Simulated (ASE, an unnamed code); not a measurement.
## Generalised stacking fault on (110) of BePd (80 atoms): a single point

Wanted: forces and levels of generalised stacking fault on (110) of BePd (80 atoms).

Main program and level: unnamed code; Kohn-Sham DFT, r2SCAN, PAW (set soft_2), plane waves.

## Step 1: The structure

The cell holds 80 atoms: 40 Be and 40 Pd. Its edges and angles: a = 5.626 Å, b = 7.956 Å, c = 19.903 Å, α = 90.0°, β = 88.0°, γ = 90.0°. It derives from BePd (CsCl-type). CsCl-type BePd (a = 2.813 Å), cell with z along [110], 2 x 2 x 5 periods; the third cell vector is tilted by 0.250 of [001] and lengthened by 0 Å, so the cell holds one fault; displaced by a Gaussian of 0.01 Å.

What the set-up can't give: The cell is under 6 Å thick along one periodic direction, so every atom has periodic images of itself close by, which move with it. The host structure and its lattice constant were typed by rule, without a check against the phase diagram.

## Step 2: Plane-wave single point

One self-consistent run at the given positions yields energy and forces.

The input, input.yaml:

```yaml
crystal:
  lattice:
    - [5.626, 0.0, 0.0]
    - [0.0, 7.95637, 0.0]
    - [0.70325, 0.0, 19.89091]
  atoms:
    - { symbol: Be, position: [0.87708, 0.00027, 0.99902] }
    - { symbol: Pd, position: [0.2378, 0.99952, 0.09869] }
    - { symbol: Be, position: [0.37388, 0.99772, 0.00056] }
    - { symbol: Pd, position: [0.73693, 0.99882, 0.0999] }
    - { symbol: Be, position: [0.87226, 0.50274, 0.99906] }
    - { symbol: Pd, position: [0.23673, 0.5016, 0.099] }
    - { symbol: Be, position: [0.37654, 0.4996, 0.99955] }
    - { symbol: Pd, position: [0.73748, 0.50184, 0.09976] }
    - { symbol: Be, position: [0.98325, 0.24887, 0.09917] }
    - { symbol: Pd, position: [0.22324, 0.24839, 0.19966] }
    - { symbol: Be, position: [0.48553, 0.24766, 0.10009] }
    - { symbol: Pd, position: [0.72444, 0.25202, 0.19958] }
    - { symbol: Be, position: [0.97556, 0.99955, 0.19892] }
    - { symbol: Pd, position: [0.21124, 0.00195, 0.29996] }
    - { symbol: Be, position: [0.47291, 0.99874, 0.19967] }
    - { symbol: Pd, position: [0.71209, 0.99863, 0.29885] }
    - { symbol: Be, position: [0.98784, 0.75026, 0.09987] }
    - { symbol: Pd, position: [0.22575, 0.74929, 0.19993] }
    - { symbol: Be, position: [0.48714, 0.74924, 0.0994] }
    - { symbol: Pd, position: [0.72502, 0.74921, 0.19987] }
    - { symbol: Be, position: [0.97599, 0.49986, 0.19955] }
    - { symbol: Pd, position: [0.21001, 0.50009, 0.29973] }
    - { symbol: Be, position: [0.47611, 0.4995, 0.19923] }
    - { symbol: Pd, position: [0.7102, 0.49756, 0.2991] }
    - { symbol: Be, position: [0.96275, 0.2509, 0.29945] }
    - { symbol: Pd, position: [0.20031, 0.25171, 0.39936] }
    - { symbol: Be, position: [0.46242, 0.24974, 0.30036] }
    - { symbol: Pd, position: [0.70196, 0.25026, 0.3997] }
    - { symbol: Be, position: [0.9506, 0.99953, 0.39973] }
    - { symbol: Pd, position: [0.18815, 0.99969, 0.49944] }
    - { symbol: Be, position: [0.4514, 0.9998, 0.40005] }
    - { symbol: Pd, position: [0.6857, 0.99948, 0.49976] }
    - { symbol: Be, position: [0.96118, 0.74866, 0.29972] }
    - { symbol: Pd, position: [0.20296, 0.75219, 0.39898] }
    - { symbol: Be, position: [0.46625, 0.75156, 0.29976] }
    - { symbol: Pd, position: [0.70248, 0.74824, 0.39979] }
    - { symbol: Be, position: [0.94965, 0.50156, 0.39921] }
    - { symbol: Pd, position: [0.18633, 0.49955, 0.49931] }
    - { symbol: Be, position: [0.45264, 0.49991, 0.3998] }
    - { symbol: Pd, position: [0.68617, 0.50109, 0.49894] }
    - { symbol: Be, position: [0.93842, 0.24976, 0.49933] }
    - { symbol: Pd, position: [0.17454, 0.24995, 0.59953] }
    - { symbol: Be, position: [0.43374, 0.24911, 0.50015] }
    - { symbol: Pd, position: [0.67474, 0.25142, 0.59941] }
    - { symbol: Be, position: [0.92542, 0.00021, 0.59872] }
    - { symbol: Pd, position: [0.16257, 0.99969, 0.69931] }
    - { symbol: Be, position: [0.42465, 0.00073, 0.59911] }
    - { symbol: Pd, position: [0.66245, 0.00035, 0.70007] }
    - { symbol: Be, position: [0.93826, 0.75073, 0.49963] }
    - { symbol: Pd, position: [0.17533, 0.7509, 0.59949] }
    - { symbol: Be, position: [0.43821, 0.74847, 0.50024] }
    - { symbol: Pd, position: [0.67363, 0.75183, 0.59888] }
    - { symbol: Be, position: [0.92336, 0.49939, 0.59911] }
    - { symbol: Pd, position: [0.16299, 0.49957, 0.69905] }
    - { symbol: Be, position: [0.42369, 0.50152, 0.59953] }
    - { symbol: Pd, position: [0.66441, 0.50098, 0.69956] }
    - { symbol: Be, position: [0.91369, 0.25053, 0.70023] }
    - { symbol: Pd, position: [0.15012, 0.25085, 0.7988] }
    - { symbol: Be, position: [0.41249, 0.25239, 0.69968] }
    - { symbol: Pd, position: [0.65152, 0.24951, 0.80003] }
    - { symbol: Be, position: [0.89906, 0.00168, 0.79928] }
    - { symbol: Pd, position: [0.13857, 0.00013, 0.89897] }
    - { symbol: Be, position: [0.39758, 0.99838, 0.79997] }
    - { symbol: Pd, position: [0.63348, 0.99848, 0.89981] }
    - { symbol: Be, position: [0.91397, 0.7493, 0.6999] }
    - { symbol: Pd, position: [0.1503, 0.75012, 0.79935] }
    - { symbol: Be, position: [0.41323, 0.74919, 0.69851] }
    - { symbol: Pd, position: [0.64958, 0.7481, 0.79856] }
    - { symbol: Be, position: [0.90203, 0.49942, 0.79875] }
    - { symbol: Pd, position: [0.13921, 0.49958, 0.89919] }
    - { symbol: Be, position: [0.39734, 0.49778, 0.79971] }
    - { symbol: Pd, position: [0.63599, 0.50029, 0.89926] }
    - { symbol: Be, position: [0.88571, 0.24973, 0.89988] }
    - { symbol: Pd, position: [0.12375, 0.2494, 0.99905] }
    - { symbol: Be, position: [0.38796, 0.24971, 0.89931] }
    - { symbol: Pd, position: [0.62606, 0.24969, 0.99952] }
    - { symbol: Be, position: [0.88816, 0.75024, 0.89841] }
    - { symbol: Pd, position: [0.12592, 0.75022, 0.0001] }
    - { symbol: Be, position: [0.39091, 0.75146, 0.89852] }
    - { symbol: Pd, position: [0.62372, 0.74853, 0.99856] }
kpoints:
  mp_grid: { grid: [4, 3, 1] }
hamiltonian:
  xc: r2scan
scf:
  occupations: { method: fermi_dirac, width: 0.1 }
output:
  forces: true
  stress: true
  populations: true
  dos:
    method: { smearing: { sigma: 0.15 } }
    de: 0.1
    projected: { site_lists: { Be: [Be], Pd: [Pd] } }
  eigenvalues: true
  write_density: true
  write_potential: true
  volumetric_format: npy
```

Started as:

```sh
dft run input.yaml --threads 8 --pin off --max-ram 15872MiB --backend cpu --events-out ev --progress --plain --runs-dir out
```

Numbers of over 12 decimals in the logs are rounded to 6 here.

Log:

```text
Engine: dft, aarch64-unknown-linux-gnu
Pseudopotentials: kind: paw
Pseudopotential: Be, paw, valence charge 2, recommended cutoff 500 eV (meta_gga), Be.paw
Pseudopotential: Pd, paw, valence charge 18, recommended cutoff 500 eV (meta_gga), Pd.paw
Functional definition: r2SCAN
  parameter k0 = 0.174
  parameter k1 = 0.065
  parameter a1 = 4.9479
  exchange = r2scan_x(k0 = k0, k1 = k1, a1 = a1)
  correlation = r2scan_c
Crystal: 80 atoms, lattice volume = 890.368 Å³
Basis set: ecut = 500 eV, 22611 PW (Γ), exchange–correlation on 180×240×600 points (64 copies of the dense FFT grid, shifted against one another)
Bands: 480, of which v1, the nominal top of the filled ones, is band 400 counted from 1 (399 counted from 0)
Symmetry: 1 space group operations
Space group: P1 (ITA 1), of the structure as read, at distance tolerance 9.6e-5 Å
k-points: 7 of 12 (time reversal used)
Non-local potential: Be, projectors of the file, l = 0: 2, l = 1: 2, l = 2: 1
Non-local potential: Pd, projectors of the file, l = 0: 2, l = 1: 2, l = 2: 2, l = 3: 1
PAW form: soft (Blöchl's): semilocal exchange-correlation on the pseudo side does not see the compensation charge
PAW frozen core: Be, regenerated for the run's functional (the file was generated under x = pbe(κ = 0.804, μ = 0.219515), c = pbe(β = 0.066725))
PAW frozen core: Pd, regenerated for the run's functional (the file was generated under x = pbe(κ = 0.804, μ = 0.219515), c = pbe(β = 0.066725))
PAW one-centre angular grid: Be, 302 points (default); XC on 255 of its mesh's 2635 points in the sphere
PAW one-centre angular grid: Pd, 590 points (default); XC on 160 Gauss nodes
Initial density: superposition of atomic densities (neutral atoms: chi_scale 0, normalization atom), corrected by the library's trained network
Initial wavefunctions: pseudopotential atomic-orbital guess
Functional: x = r2scan, c = r2scan; τ floored in thin density (d = 2e-4 eV/Å³)
SCF iter   1: F=—  HF=-283206.751736 eV  |F-HF|=—  |Δ(HF+E_count)|=         —  Δρ=1.25e-2  dr2=9.73e-1  dr2_τ=1.03e0  ethr=1.77e-3  ⟨swp⟩=5.1  Hψ=12436  notcnv=0  defer=121
preconditioner: auto → Kerker (q_TF=auto, 2.680 Å⁻¹)  [metal: Δε(μ)=0.010 eV  Ē_g=8.575 eV  σ=0.100 eV  W_gap=0.03  n_scr=286 (ndim 8)  ℏωp=27.3 eV  f_vac=0.000  D(μ)=32.85/eV (n_scr^D=260)]
SCF iter   2: F=—  HF=-283207.942358 eV  |F-HF|=—  |Δ(HF+E_count)|=    1.19e0  Δρ=6.40e-3  dr2=1.81e-1  dr2_τ=1.84e-2  ethr=1.22e-4  ⟨swp⟩=2.0  Hψ=5795  notcnv=0  defer=309
SCF iter   3: F=—  HF=-283207.905204 eV  |F-HF|=—  |Δ(HF+E_count)|=   3.72e-2  Δρ=2.20e-3  dr2=4.89e-2  dr2_τ=2.47e-3  ethr=2.26e-5  ⟨swp⟩=2.0  Hψ=5837  notcnv=0  defer=309
SCF iter   4: F=—  HF=-283207.896600 eV  |F-HF|=—  |Δ(HF+E_count)|=   8.60e-3  Δρ=4.61e-4  dr2=2.13e-3  dr2_τ=2.71e-4  ethr=6.12e-6  ⟨swp⟩=2.0  Hψ=4728  notcnv=0  defer=309
SCF iter   5: F=—  HF=-283207.896609 eV  |F-HF|=—  |Δ(HF+E_count)|=   8.87e-6  Δρ=3.19e-4  dr2=1.87e-3  dr2_τ=9.12e-5  ethr=2.66e-7  ⟨swp⟩=2.0  Hψ=4777  notcnv=0  defer=309
SCF iter   6: F=—  HF=-283207.896461 eV  |F-HF|=—  |Δ(HF+E_count)|=   1.48e-4  Δρ=9.95e-5  dr2=1.85e-4  dr2_τ=3.04e-6  ethr=2.33e-7  ⟨swp⟩=1.1  Hψ=3053  notcnv=0  defer=309
SCF iter   7: F=—  HF=-283207.896450 eV  |F-HF|=—  |Δ(HF+E_count)|=   1.13e-5  Δρ=3.19e-5  dr2=1.13e-5  dr2_τ=5.62e-7  ethr=2.31e-8  ⟨swp⟩=2.0  Hψ=4516  notcnv=0  defer=309
SCF iter   8: F=—  HF=-283207.896304 eV  |F-HF|=—  |Δ(HF+E_count)|=   1.45e-4  Δρ=2.24e-5  dr2=1.70e-5  dr2_τ=4.12e-7  ethr=1.42e-9  ⟨swp⟩=2.0  Hψ=5578  notcnv=0  defer=309
SCF iter   9: F=—  HF=-283207.896303 eV  |F-HF|=—  |Δ(HF+E_count)|=   7.05e-7  Δρ=7.33e-6  dr2=1.50e-6  dr2_τ=2.05e-8  ethr=1.42e-9  ⟨swp⟩=1.0  Hψ=3051  notcnv=0  defer=309
SCF iter  10: F=—  HF=-283207.896303 eV  |F-HF|=—  |Δ(HF+E_count)|=   7.74e-8  Δρ=2.22e-6  dr2=1.02e-7  dr2_τ=4.86e-9  ethr=1.87e-10  ⟨swp⟩=1.1  Hψ=3052  notcnv=0  defer=309
SCF iter  11: F=-283207.896303 eV  HF=-283207.896303 eV  |F-HF|=6.62e-8  |Δ(HF+E_count)|=   2.44e-9  Δρ=1.90e-6  dr2=7.20e-8  dr2_τ=4.10e-9  ethr=1.25e-11  ⟨swp⟩=15.1  Hψ=23335  notcnv=0
SCF 1 converged in 11 iterations: F = -283207.896303 eV  dr2 = 7.20e-8
  greatest PAW one-centre occupation: 1.003 electrons in one spin orbital (limit 2), on the Pd atom at site 77 (counted from 0), in its partial waves of l = 0
SCF converged after 11 iterations
Free energy (F): -283207.896303 eV
Harris-Foulkes:  -283207.896303 eV  (|F-HF|=6.62e-8)
Internal energy: -283206.882572 eV  (E = F + TS)
E sigma→0 (E₀):  -283207.389438 eV
Entropy (-TS):   -1.013731 eV (-12.672 meV/atom)
Fermi energy:    16.795262 eV
--- Per-component energies (eV) ---
  E_band       = -8380.930941
  E_kinetic    = 21407.481217
  E_local      = -88281.681857  (includes V_loc(G=0)·N_el)
  E_nonlocal   = 8796.729937
  E_hartree    = 36577.749797
  E_xc         = -7202.721879
  E_vxc        = -10293.544015  (∫ρ·V_xc dr)
  E_paw        = -153288.375103  (= ΣΔE_a)
  E_vpaw       = -13919.100023  (= ΣTr[D̂ρ^β])
  E_aug_tail   = 0.004473  (compensation charges beyond the density's cutoff)
  E_vtau       = 753.686727  (kinetic-family band-sum trace: ∫τ·v_τ [+ j·A + Jᵃ·Aᵃ] dr)
  E_ewald      = -101197.504612
  E_core_change = -18.564545  (= ΣΔE_core)
  E_smearing   = -1.013731  (= −TS)
  E_closure    = 0.000000  (closes the sum)
  Σ components = -283207.896303   (vs F -283207.896303, Δ=0.00e0)
--- Forces (eV/Å), atoms counted from 1 ---
  atom   1  Be     0.54845530    -0.03205041    -1.06354895
  atom   2  Pd    -0.71869986     0.02224250     0.95275820
  atom   3  Be     0.74831914     0.10005383    -1.51108021
  atom   4  Pd    -0.54957233     0.00127060     0.44314760
  atom   5  Be     0.67438793    -0.12733709    -1.16532152
  atom   6  Pd    -0.56612263    -0.20110029     0.70980650
  atom   7  Be     0.62107092    -0.03658485    -1.23457355
  atom   8  Pd    -0.59251247    -0.12566264     0.48440057
  atom   9  Be    -0.56347194     0.04887870     1.15366940
  atom  10  Pd     0.07088211     0.11806466    -0.05123737
  atom  11  Be    -0.56753459     0.10958684     1.08423835
  atom  12  Pd    -0.03605673    -0.19946228    -0.01565614
  atom  13  Be    -0.10672177    -0.00277512     0.09397960
  atom  14  Pd     0.03214219    -0.11363148    -0.03387444
[...]
atom  79  Be    -0.04915118    -0.08324556     0.01205375
  atom  80  Pd     0.68901090     0.10241491    -0.42488328
  max |Σ_I F_I| component: 6.84e-5 eV/Å
--- Stress (GPa, compression-positive) ---
        0.767819       0.004419      -2.332196
        0.004419      -0.340209       0.018923
       -2.332196       0.018923       2.245917
  P = ⅓ Tr σ = 0.8912 GPa (8.912 kbar)
--- Band table (eV; the first three rows and the last of 7) ---
  k-point 0: bands = ["-71.1185", "-71.0935", "-71.0933", "-71.0891", [... 464 levels ...], "23.4667", "23.5644", "23.5738", "23.5876", "23.6325", "23.6382", "23.8658", "23.8876", "23.9262", "23.9475", "24.0102", "24.0315"]
[...]
--- Löwdin populations: 80 sites ---
  site symbol       q [e]
     0     Be      1.3980
     1     Pd     17.6246
     2     Be      1.3992
[...]
79     Pd     17.6229
  spilling = 0.049430 (of n_electrons = 800.000000)
```

It took 4.3 min on 8 threads of Arm Neoverse V1, shared host; peak memory 11 GiB.

Reading the cycles: dr2 is the Hartree energy of the density residual (eV), the measure of convergence; HF is the Harris–Foulkes estimate of the energy, which meets the free energy F at convergence.

The program notes that it cut back its work space to fit the memory limit.

Numbers from this run:

| Item | Value |
| --- | --- |
| free energy | -283207.8963 eV |
| free energy per atom | -3540.0987 eV/atom |
| SCF cycles | 11 |
| pressure | 0.8912 GPa |
| r.m.s. force component | 0.3021 eV/Å |
| longest force | 1.689 eV/Å |
| Fermi energy | 16.8 eV |
| levels partly filled by over 2 per cent | 78 |
| spilling of the projection | 0.04943 |

Neighbours are counted within 2.98 Å (Be-Be), 2.72 Å (Be-Pd), 3.16 Å (Pd-Pd), cutoffs set anew for this text.

Length of the force by element and coordination:

| element | coordination | atoms | mean length of the force (eV/Å) | spread | least | most |
| --- | --- | --- | --- | --- | --- | --- |
| Be | all | 40 | 0.347 | 0.507 | 0.0427 | 1.69 |
| Be | 13 | 8 | 1.35 | 0.142 | 1.20 | 1.69 |
| Be | 14 | 32 | 0.0955 | 0.0344 | 0.0427 | 0.191 |
| Pd | all | 40 | 0.283 | 0.300 | 0.0063 | 1.19 |
| Pd | 13 | 8 | 0.857 | 0.157 | 0.653 | 1.19 |
| Pd | 14 | 32 | 0.140 | 0.06 | 0.0063 | 0.283 |

States in the cell by windows of 1 eV, zero at the Fermi level; the larger projections on atomic orbitals stand beside the total:

| from (eV) | to (eV) | total | Pd d | Be s |
| --- | --- | --- | --- | --- |
| -14 | -11 | 0.0 | 0.0 | 0.0 |
| -11 | -10 | 0.2 | 0.0 | 0.2 |
| -10 | -9 | 4.7 | 0.1 | 4.2 |
| -9 | -8 | 9.2 | 0.8 | 7.5 |
| -8 | -7 | 22.8 | 9.7 | 10.7 |
| -7 | -6 | 52.7 | 39.5 | 9.9 |
| -6 | -5 | 105.3 | 94.4 | 4.1 |
| -5 | -4 | 68.4 | 63.7 | 1.3 |
| -4 | -3 | 108.0 | 99.3 | 4.7 |
| -3 | -2 | 73.6 | 61.9 | 6.1 |
| -2 | -1 | 20.6 | 11.3 | 4.0 |
| -1 | 0 | 13.3 | 3.5 | 1.4 |
| 0 | 1 | 24.8 | 5.5 | 1.2 |
| 1 | 2 | 21.7 | 2.7 | 1.1 |
| 2 | 3 | 17.8 | 1.3 | 0.6 |
| 3 | 4 | 8.2 | 0.4 | 0.1 |
| 4 | 5 | 8.7 | 0.4 | 0.6 |

The stored curve holds about 479 of the 800 electrons; the rest, give or take the few that broadening carries across the Fermi level, lie in deeper levels below its range.

The levels nearest the highest filled one (over half full), pooled over k-points and spins:

| level less the highest filled one (eV) | occupation |
| --- | --- |
| -0.0791 | 1.39 |
| -0.0651 | 1.33 |
| -0.0438 | 1.23 |
| -0.034 | 1.18 |
| -0.002 | 1.02 |
| 0 | 1.01 |
| 0.0085 | 0.971 |
| 0.0101 | 0.963 |
| 0.0111 | 0.958 |
| 0.0161 | 0.933 |
| 0.0164 | 0.932 |
| 0.0174 | 0.926 |

Valence density in the ca plane at fractional y = 0.000, with atoms of Be and Pd within 0.2 Å of it. It is the smooth field of the valence electrons, not physical close to the nuclei.

Values in units of 1e0 e/Å³, 8 rows by 16 columns, each cell a mean:
```
0.2 0.6 0.7 0.2 0.2 0.4 0.4 0.2 0.2 0.3 0.3 0.2 0.2 0.3 0.3 0.2
0.3 4.7 6.4 0.3 0.2 3.8 4.8 0.3 0.2 2.5 3.4 0.3 0.2 1.6 2.2 0.3
0.2 4.1 6.2 0.3 0.2 5.3 7.2 0.3 0.2 5.8 8.2 0.3 0.2 5.8 8.3 0.3
0.2 0.4 0.6 0.2 0.2 0.8 1.0 0.2 0.2 1.3 2.0 0.3 0.2 2.0 3.1 0.3
0.2 0.6 0.7 0.2 0.2 0.4 0.4 0.2 0.2 0.3 0.3 0.2 0.2 0.3 0.3 0.2
0.3 5.0 6.3 0.3 0.2 3.6 4.9 0.3 0.2 2.7 3.5 0.3 0.2 1.7 2.2 0.3
0.2 4.3 5.9 0.3 0.2 5.1 7.4 0.3 0.2 5.8 8.0 0.3 0.2 6.0 8.1 0.3
0.2 0.4 0.6 0.2 0.2 0.8 1.1 0.2 0.2 1.3 1.9 0.3 0.2 2.1 3.1 0.3
```
Columns run along c (16.0 Å, from fractional 0.00 to 0.80 of the cell), rows up along a (5.6 Å). Atoms in or near the plane, at fractional coordinates: Pd at (0.10, 0.24), Be at (0.00, 0.37), Pd at (0.10, 0.74), Be at (0.20, 0.98), Pd at (0.30, 0.21), Be at (0.20, 0.47), Pd at (0.30, 0.71), Be at (0.40, 0.95), Pd at (0.50, 0.19), Be at (0.40, 0.45), Pd at (0.50, 0.69), Be at (0.60, 0.93), Pd at (0.70, 0.16), Be at (0.60, 0.42) and more.

[end of part 1 of 2]

[Logs are printed without paths, hosts, clocks, repeated set-up lines and the standing remarks that a program may print on its own settings, such as how far it seeks lower states.]

[Hosts, paths, dates, database ids (printed as entryN), source tags and the programs' standing remarks are cut or masked in the printed files.]
